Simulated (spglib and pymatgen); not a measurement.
# Ba₄B₂N₄O in Cmce

Space group Cmce (No. 64); a = 15.9079 Å, b = 7.3852 Å, c = 7.4195 Å, α = β = γ = 90.00°

```tsv
atom	site	symmetry	x	y	z
Ba	8d	2..	0.1743	0.0000	0.0000
Ba	8f	m..	0.5000	0.3068	0.3068
B	8d	2..	0.3627	0.0000	0.0000
N	16g	1	0.3659	0.1290	0.1285
O	4a	2/m..	0.0000	0.0000	0.0000
```

Do the factor-group analysis of the Γ-point phonons.

Point group mmm, 22 atoms in the primitive cell, 66 modes. Γ = 7Ag + 8B1g + 8B2g + 7B3g + 7Au + 11B1u + 11B2u + 7B3u. Acoustic: B1u + B2u + B3u. IR active: 10B1u + 10B2u + 6B3u. Raman active: 7Ag + 8B1g + 8B2g + 7B3g. Silent: 7Au. (Labels as in phonopy's character tables, standard setting.)

Coordinates from mp-553990 of the Materials Project (computed, not measured). By spglib and pymatgen, symprec 0.01 Å.
